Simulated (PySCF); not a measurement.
Gas-phase reaction: 4 H₂O + 4 SiHF + SiF₄ → Si(OH)₄ + 4 SiH₂F₂

Energies from PySCF, thermal terms from the rigid-rotor harmonic-oscillator model, ideal gas at 1 bar. † marks an energy on the PBE0/def2-TZVP geometry and frequencies; other levels use their own. MP2 and CCSD(T) freeze the core. All species are closed-shell singlets. SiHF: computed as isolated molecules; such fragments, hydroxides, amides, oligomers or adducts are transient or little studied in the gas. MP2 isn't extrapolated to the basis-set limit; its ΔH°(298 K) is -1264.2 kJ in def2-SVP and -1309.3 kJ in def2-TZVPP. CCSD(T) isn't extrapolated to the basis-set limit; its ΔH°(298 K) is -1176.1 kJ in def2-SVP and -1233.6 kJ in def2-TZVPP. The harmonic model lacks anharmonicity and excited electronic states, which grow with temperature; levels with a mode under 35 cm⁻¹ are left out. Internal rotation in Si(OH)₄ is treated as a harmonic vibration of one conformer, which makes the entropy rough.

ΔH° and ΔS° at 298 K: BLYP/def2-TZVP† -1139 kJ, -616 J/K; CCSD(T)/def2-SVP† -1176 kJ, -616 J/K; MP2/def2-SVP† -1264 kJ, -616 J/K; PBE/def2-SVP -1205 kJ, -614 J/K; PBE0/def2-QZVP† -1239 kJ, -616 J/K.

Task: With the heat capacities included, give log10 K (1 bar) at 500, 600, 1200, 2000, 2500 K from BLYP/def2-TZVP†, CCSD(T)/def2-SVP†, MP2/def2-SVP†, PBE/def2-SVP, PBE0/def2-QZVP†.

Result: 
| T (K) | BLYP/def2-TZVP† | CCSD(T)/def2-SVP† | MP2/def2-SVP† | PBE/def2-SVP | PBE0/def2-QZVP† |
|---|---|---|---|---|---|
| 500 | 86.8 | 90.7 | 99.9 | 93.8 | 97.2 |
| 600 | 67.0 | 70.2 | 77.9 | 72.8 | 75.7 |
| 1200 | 18.1 | 19.7 | 23.6 | 21.2 | 22.4 |
| 2000 | -0.6 | 0.3 | 2.6 | 1.3 | 2.0 |
| 2500 | -6.0 | -5.2 | -3.4 | -4.4 | -3.9 |
